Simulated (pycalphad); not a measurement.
Computed with pycalphad from the COST 507 light-alloy database (1999), at 1 atm. The database dates from 1999; later assessments differ in places, in temperatures and in the compounds included. Phase fractions are per mole of atoms.

### Question
Give the equilibrium state of Ce-23.5Al (at.%) at 700 K.

### Answer
```
T = 700.00 K, P = 101325 Pa, N = 1 mol of atoms
G = -66520 J/mol, H = -11052 J/mol, S = 79.24 J/(mol K)  (SER reference)
chemical potentials (J/mol): Ce -54190, Al -106658
phase             fraction      x(Ce)      x(Al)
AL_CEND3H           0.9400     0.7500     0.2500
FCC_A1              0.0600     1.0000   1.79e-11
```

### Question
Give the equilibrium state of Ce-23.5Al (at.%) at 950 K.

### Answer
```
T = 950.00 K, P = 101325 Pa, N = 1 mol of atoms
G = -87807 J/mol, H = 623 J/mol, S = 93.08 J/(mol K)  (SER reference)
chemical potentials (J/mol): Ce -81571, Al -108107
phase             fraction      x(Ce)      x(Al)
LIQUID              0.5009     0.7799     0.2201
AL_CEND3H           0.4991     0.7500     0.2500
```

Database names, with the compositions (at.%) that they take in these runs: AL_CEND3H: Ce 75 Al 25. FCC_A1 is fcc.
